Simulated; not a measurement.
# Habitual settings against a tight run: CaSe (Fm-3m, 2 atoms in the cell)

Self-consistent single point.

```xyz
2
Lattice="0.0000 2.9702 2.9702 2.9702 0.0000 2.9702 2.9702 2.9702 0.0000" Properties=species:S:1:pos:R:3 pbc="T T T"
Ca     0.0000     0.0000     0.0000
Se     2.9702     2.9702     2.9702
```

Method: LDA (PW92), harder PAW files (source: dft) made with PBE (plane waves).

Base settings: basis.ecutwfc = 580 eV; kpoints.mp_grid.grid = 10 10 10; hamiltonian.xc = lda; hamiltonian.pseudopotentials = {kind: paw, source: dft}; scf.occupations.method = fixed.

Tight run (finer mesh or higher cutoff; not a proven limit): basis.ecutwfc: 580 eV → 810 eV; kpoints.mp_grid.grid: 10 10 10 → 14 14 14; scf.convergence.dr2_threshold: default (1e-07 eV) → 1e-09 eV. It gave top of the valence band (on the code's own zero) 7.04 eV; gap on the k-point mesh 1.91 eV; pressure -3.74 GPa.

Quick runs, as changes from the base:
- A: the base itself
- B: basis.ecutwfc: 580 eV → 405 eV; kpoints.mp_grid.grid: 10 10 10 → 4 4 4; scf.occupations.method: fixed → fermi_dirac; scf.occupations.width: default → 0.2 eV
- C: basis.ecutwfc: 580 eV → 290 eV; kpoints.mp_grid.grid: 10 10 10 → 8 8 8; hamiltonian.xc: lda → pbesol; scf.occupations.method: fixed → fermi_dirac; scf.occupations.width: default → 0.2 eV [PBEsol]
- D: basis.ecutwfc: 580 eV → 350 eV; kpoints.mp_grid.grid: 10 10 10 → 1 1 1
- E: kpoints.mp_grid.grid: 10 10 10 → 4 4 4; hamiltonian.xc: lda → b3lyp [B3LYP]
- F: kpoints.mp_grid.grid: 10 10 10 → 4 4 4; hamiltonian.xc: lda → hse06 [HSE06]

Energies are extrapolated to zero smearing width, which holds to low order in the width alone.

Dashes: energy of C, E, F, another energy zero; count of E, F, another kind of functional, whose work the count does not hold.

Gaps are read on each run's own mesh, which may miss the band edges.

† marks runs with another functional, U, potentials or spin treatment: their distance from the tight run is not a convergence error alone.

The count of work is k-points × plane waves × bands × iterations; it is no time. 

Pressures in the table are the program's without its Pulay estimate, at a fixed set of plane waves; the tight run's value above holds the estimate.

The starting cell comes from a database of computed structures (which also holds hypothetical and non-ambient phases and stackings), without a prior relaxation at this level. In the base run, with a pressure of about -4 GPa the cell is away from its equilibrium volume at this level.

```tsv
run	energy less tight (meV/atom)	pressure less tight (GPa)	gap on the mesh less tight (eV)	count of work / tight
A	0.7	0.00	0.000	0.22
B	120.8	-6.28	-0.006	0.022
C†	–	-92.93	0.178	0.046
D	5935.4	2.22	-0.751	0.0018
E†	–	5.49	1.584	–
F†	–	3.86	1.099	–
```

Among the runs at the tight run's level, the energy misses run from 0.7 to 5935.4 meV/atom.

Left out of this page: 2 runs of the series unsound by tests on forces, stress, charge or solver warnings.

Keys are those of the program.
